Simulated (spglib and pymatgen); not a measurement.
Space group Imm2 (No. 44); a = 4.508 Å, b = 4.520 Å, c = 19.146 Å, α = 90.00°, β = 90.00°, γ = 90.00°

```
atom  site  symmetry       x       y       z
----  ----  --------  ------  ------  ------
Mn      2a       mm2  0.0000  0.0000  0.3296
Zn      2a       mm2  0.0000  0.0000  0.6692
Cd      2a       mm2  0.0000  0.0000  0.0013
Te      2b       mm2  0.5000  0.0000  0.2479
Te      2b       mm2  0.0000  0.5000  0.4103
Te      2b       mm2  0.0000  0.5000  0.0917
```

Task: List all atoms of the conventional cell.

Result: 12 atoms, in fractional coordinates:

```json
[
 {"atom": "Mn", "x": "0.0000", "y": "0.0000", "z": "0.3296"},
 {"atom": "Mn", "x": "0.5000", "y": "0.5000", "z": "0.8296"},
 {"atom": "Zn", "x": "0.0000", "y": "0.0000", "z": "0.6692"},
 {"atom": "Zn", "x": "0.5000", "y": "0.5000", "z": "0.1692"},
 {"atom": "Cd", "x": "0.0000", "y": "0.0000", "z": "0.0013"},
 {"atom": "Cd", "x": "0.5000", "y": "0.5000", "z": "0.5013"},
 {"atom": "Te", "x": "0.0000", "y": "0.5000", "z": "0.7479"},
 {"atom": "Te", "x": "0.5000", "y": "0.0000", "z": "0.2479"},
 {"atom": "Te", "x": "0.0000", "y": "0.5000", "z": "0.4103"},
 {"atom": "Te", "x": "0.5000", "y": "0.0000", "z": "0.9103"},
 {"atom": "Te", "x": "0.0000", "y": "0.5000", "z": "0.0917"},
 {"atom": "Te", "x": "0.5000", "y": "0.0000", "z": "0.5917"}
]
```

Structure: Materials Project mp-1221520, relaxed with DFT. By spglib and pymatgen, symprec 0.01 Å.
